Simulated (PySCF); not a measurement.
```xyz
9

N      1.5227    -0.2229    -0.8183
C      0.8141     0.5266    -0.0907
C     -0.5318     0.1942     0.5090
O     -1.0409    -1.0628     0.1105
H      1.0587    -1.1281    -0.9423
H      1.1900     1.5253     0.1502
H     -0.4317     0.1604     1.5978
H     -1.2325     1.0092     0.2845
H     -1.3487    -1.0018    -0.8007
```

Charge 0, multiplicity 1.

Give the Mulliken and meta-Löwdin atomic charges from PySCF with PBE-D3(BJ)/def2-TZVP // B3LYP-D3(BJ)/def2-TZVP.


```csv
atom,Mulliken (e),meta-Löwdin (e)
N1,-0.26,-0.38
C2,-0.12,0.02
C3,0.00,-0.04
O4,-0.42,-0.51
H5,0.19,0.21
H6,0.10,0.11
H7,0.12,0.14
H8,0.11,0.11
H9,0.30,0.34
```
